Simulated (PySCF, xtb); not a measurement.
ReO₃Cl, SMILES [O]=[Re](=[O])(=[O])[Cl], multiplicity 1.

Harmonic wavenumbers (cm⁻¹) from GFN2-xTB in xtb 6.7.1 at its own minimum, in rising order: 174, 175, 210, 261, 261, 383, 858, 909, 909.

### Question
What does PBE0-D3(BJ)/def2-SVP (PySCF) give at its own minimum? (Estimate from the structure and the level; the computed values follow.)

### Answer
186, 186, 301, 354, 354, 437, 1031, 1031, 1071. Paired by order, the mean absolute difference is 90 cm⁻¹ and the zero-point energies are 5.9 and 7.1 kcal/mol.
